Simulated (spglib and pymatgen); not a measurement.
# Ba2TmNbO6: one structure

```yaml
crystal:
  lattice:
    - [0.00000, 4.24880, 4.24880]
    - [4.24880, 0.00000, 4.24880]
    - [4.24880, 4.24880, 0.00000]
  atoms:
    - { symbol: Ba, position: [0.75000, 0.75000, 0.75000] }
    - { symbol: Ba, position: [0.25000, 0.25000, 0.25000] }
    - { symbol: Tm, position: [0.50000, 0.50000, 0.50000] }
    - { symbol: Nb, position: [0.00000, 0.00000, 0.00000] }
    - { symbol: O, position: [0.76126, 0.23874, 0.76126] }
    - { symbol: O, position: [0.23874, 0.76126, 0.23874] }
    - { symbol: O, position: [0.76126, 0.23874, 0.23874] }
    - { symbol: O, position: [0.23874, 0.76126, 0.76126] }
    - { symbol: O, position: [0.76126, 0.76126, 0.23874] }
    - { symbol: O, position: [0.23874, 0.23874, 0.76126] }
```

Problem. Give the reciprocal lattice vectors (with 2π) and the volume of the Brillouin zone.

Solution. rows in 1/Å:
```
-0.7394   0.7394   0.7394
 0.7394  -0.7394   0.7394
 0.7394   0.7394  -0.7394
```

Zone volume 1.617 Å⁻³.

Problem. How many irreducible k-points remain of a Γ-centred 7×7×7 mesh, with time reversal?

Solution. 20 of 343.

The structure is the DFT-relaxed one (GGA, GGA+U or r2SCAN) of Materials Project entry mp-12642. Analysis: spglib and pymatgen, 0.01 Å.
